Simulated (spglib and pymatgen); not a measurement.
# YbMg2: a form to analyse

```
YbMg2
1.0
    6.24984     0.00000     0.00000
   -3.12492     5.41252     0.00000
    0.00000     0.00000     9.97402
Yb Mg
4 8
Direct
  0.66667   0.33333   0.93850
  0.33333   0.66667   0.06150
  0.33333   0.66667   0.43850
  0.66667   0.33333   0.56150
  0.66240   0.83120   0.75000
  0.33760   0.16880   0.25000
  0.83120   0.66240   0.25000
  0.16880   0.33760   0.75000
  0.16880   0.83120   0.75000
  0.83120   0.16880   0.25000
  0.00000   0.00000   0.00000
  0.00000   0.00000   0.50000
```

**Question.** Give the reciprocal lattice vectors (with 2π) and the volume of the Brillouin zone.

**Answer.** rows in 1/Å:
```
1.0053  0.5804  0.0000
0.0000  1.1609  0.0000
0.0000  0.0000  0.6300
```

Zone volume 0.7352 Å⁻³.

**Question.** Reduce the Γ-centred 6×6×4 Monkhorst–Pack mesh by symmetry and time reversal: how many points are left?

**Answer.** 21 of 144.

The structure is the DFT-relaxed one (GGA, GGA+U or r2SCAN) of Materials Project entry mp-2096. Worked out with spglib and pymatgen to 0.01 Å.
